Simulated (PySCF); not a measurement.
diethyl selenide (C4H10Se), singlet, at a GFN2-xTB geometry; DF-R2SCAN/STO-3G (PySCF).

PySCF was given this input:
```python
from pyscf import gto, scf, dft

mol = gto.Mole()
mol.atom = '''
    C     2.628920    0.239951   -0.514784
    C     1.164019    0.578068   -0.707328
    Se    0.028790   -0.458530    0.540230
    C    -1.646611    0.555518    0.290448
    C    -2.271901    0.360809   -1.076266
    H     2.944126    0.470556    0.501081
    H     2.803606   -0.819277   -0.695434
    H     3.238174    0.816368   -1.209017
    H     0.969307    1.632172   -0.500315
    H     0.839215    0.340762   -1.721815
    H    -1.409875    1.604561    0.479191
    H    -2.309376    0.195954    1.079082
    H    -2.468536   -0.693371   -1.259213
    H    -1.617887    0.732459   -1.862158
    H    -3.214180    0.903747   -1.131634
'''
mol.basis = 'sto-3g'
mol.charge = 0
mol.spin = 0
mol.verbose = 4
mol.build()

mf = dft.RKS(mol)
mf.xc = 'r2scan'
mf = mf.density_fit(auxbasis='def2-universal-jkfit')
mf.kernel()
```

Output, abridged:

```
PySCF version 2.14.0

[INPUT] verbose = 4
[INPUT] num. atoms = 15
[INPUT] num. electrons = 68
[INPUT] charge = 0
[INPUT] spin (= nelec alpha-beta = 2S) = 0
[INPUT] symmetry False subgroup None
[INPUT] Mole.unit = angstrom
[INPUT] Symbol           X                Y                Z      unit          X                Y                Z       unit  Magmom
[INPUT]  1 C      2.628920000000   0.239951000000  -0.514784000000 AA    4.967938803392   0.453441673316  -0.972800773308 Bohr   0.0
[INPUT]  2 C      1.164019000000   0.578068000000  -0.707328000000 AA    2.199677113790   1.092390201375  -1.336656200236 Bohr   0.0
[INPUT]  3 Se     0.028790000000  -0.458530000000   0.540230000000 AA    0.054405215126  -0.866496119897   1.020886744274 Bohr   0.0
[INPUT]  4 C     -1.646611000000   0.555518000000   0.290448000000 AA   -3.111643823696   1.049776877266   0.548867173428 Bohr   0.0
[INPUT]  5 C     -2.271901000000   0.360809000000  -1.076266000000 AA   -4.293270672125   0.681830193278  -2.033847977181 Bohr   0.0
[INPUT]  6 H      2.944126000000   0.470556000000   0.501081000000 AA    5.563591816211   0.889221966271   0.946905856223 Bohr   0.0
[INPUT]  7 H      2.803606000000  -0.819277000000  -0.695434000000 AA    5.298047501187  -1.548209150155  -1.314179797711 Bohr   0.0
[INPUT]  8 H      3.238174000000   0.816368000000  -1.209017000000 AA    6.119262003687   1.542711936859  -2.284711009943 Bohr   0.0
[INPUT]  9 H      0.969307000000   1.632172000000  -0.500315000000 AA    1.831724760624   3.084358068184  -0.945458326012 Bohr   0.0
[INPUT] 10 H      0.839215000000   0.340762000000  -1.721815000000 AA    1.585886509627   0.643946853659  -3.253758787168 Bohr   0.0
[INPUT] 11 H     -1.409875000000   1.604561000000   0.479191000000 AA   -2.664277619871   3.032180840158   0.905539751356 Bohr   0.0
[INPUT] 12 H     -2.309376000000   0.195954000000   1.079082000000 AA   -4.364088158644   0.370299393013   2.039169445948 Bohr   0.0
[INPUT] 13 H     -2.468536000000  -0.693371000000  -1.259213000000 AA   -4.664856968629  -1.310281292716  -2.379567702492 Bohr   0.0
[INPUT] 14 H     -1.617887000000   0.732459000000  -1.862158000000 AA   -3.057363330494   1.384146907473  -3.518968620668 Bohr   0.0
[INPUT] 15 H     -3.214180000000   0.903747000000  -1.131634000000 AA   -6.073919915055   1.707834315897  -2.138478333246 Bohr   0.0

nuclear repulsion = 356.847488189485
number of shells = 30
number of NR pGTOs = 144
number of NR cGTOs = 48
basis = sto-3g
ecp = {}

******** <class 'pyscf.df.df_jk.DFRKS'> ********
method = DFRKS
initial guess = minao
damping factor = 0
level_shift factor = 0
DIIS = <class 'pyscf.scf.diis.CDIIS'>
diis_start_cycle = 1
diis_space = 8
diis_damp = 0
SCF conv_tol = 1e-09
SCF conv_tol_grad = None
SCF max_cycles = 50
direct_scf = False
XC library pyscf.dft.libxc version 7.1.2
    S. Lehtola, C. Steigemann, M. J. T. Oliveira, and M. A. L. Marques,  SoftwareX 7, 1–5 (2018)
XC functionals = r2scan
    J. W. Furness, A. D. Kaplan, J. Ning, J. P. Perdew, and J. Sun,  J. Phys. Chem. Lett. 11, 8208–8215 (2020)
    J. W. Furness, A. D. Kaplan, J. Ning, J. P. Perdew, and J. Sun,  J. Phys. Chem. Lett. 11, 9248–9248 (2020)
    J. W. Furness, A. D. Kaplan, J. Ning, J. P. Perdew, and J. Sun,  J. Phys. Chem. Lett. 11, 8208–8215 (2020)
    J. W. Furness, A. D. Kaplan, J. Ning, J. P. Perdew, and J. Sun,  J. Phys. Chem. Lett. 11, 9248–9248 (2020)
radial grids:
    Treutler-Ahlrichs [JCP 102, 346 (1995); DOI:10.1063/1.469408] (M4) radial grids

becke partition: Becke, JCP 88, 2547 (1988); DOI:10.1063/1.454033
pruning grids: <function nwchem_prune>
grids dens level: 3
symmetrized grids: False
atomic radii adjust function: <function treutler_atomic_radii_adjust>
small_rho_cutoff = 0
Set gradient conv threshold to 3.16228e-05
Initial guess from minao.
tot grids = 174976
init E= -2528.39542767458
  HOMO = -0.449276461356152  LUMO = -0.156687228652457  gap/eV = 7.96176
cycle= 1 E= -2531.33891074576  delta_E= -2.94  |g|= 0.438  |ddm|= 4.52
  HOMO = 0.0294176702198863  LUMO = 0.23095337753624  gap/eV = 5.48407
cycle= 2 E= -2531.37813824777  delta_E= -0.0392  |g|= 0.381  |ddm|= 1.82
  HOMO = -0.0742369008786946  LUMO = 0.174761478851355  gap/eV = 6.77559
cycle= 3 E= -2531.44400982015  delta_E= -0.0659  |g|= 0.116  |ddm|=  0.9
  HOMO = -0.0885182368149262  LUMO = 0.152293631345599  gap/eV = 6.55282
cycle= 4 E= -2531.44822462587  delta_E= -0.00421  |g|= 0.00688  |ddm|= 0.163
  HOMO = -0.0886795781686384  LUMO = 0.152177321381299  gap/eV = 6.55405
cycle= 5 E= -2531.4482404267  delta_E= -1.58e-05  |g|= 0.00217  |ddm|= 0.0134
  HOMO = -0.0883909954425969  LUMO = 0.152295420759108  gap/eV = 6.54941
cycle= 6 E= -2531.44824199412  delta_E= -1.57e-06  |g|= 0.000465  |ddm|= 0.00379
  HOMO = -0.0883921384602394  LUMO = 0.152292093201912  gap/eV = 6.54935
cycle= 7 E= -2531.44824206914  delta_E= -7.5e-08  |g|= 3e-05  |ddm|= 0.000736
  HOMO = -0.0883931502088587  LUMO = 0.152290740677209  gap/eV = 6.54934
cycle= 8 E= -2531.44824206942  delta_E= -2.84e-10  |g|= 1.62e-05  |ddm|= 7.3e-05
  HOMO = -0.0883938084696223  LUMO = 0.152290205468943  gap/eV = 6.54935
Extra cycle  E= -2531.44824206935  delta_E= 7.19e-11  |g|= 2.25e-05  |ddm|= 5.95e-05
converged SCF energy = -2531.44824206935
```
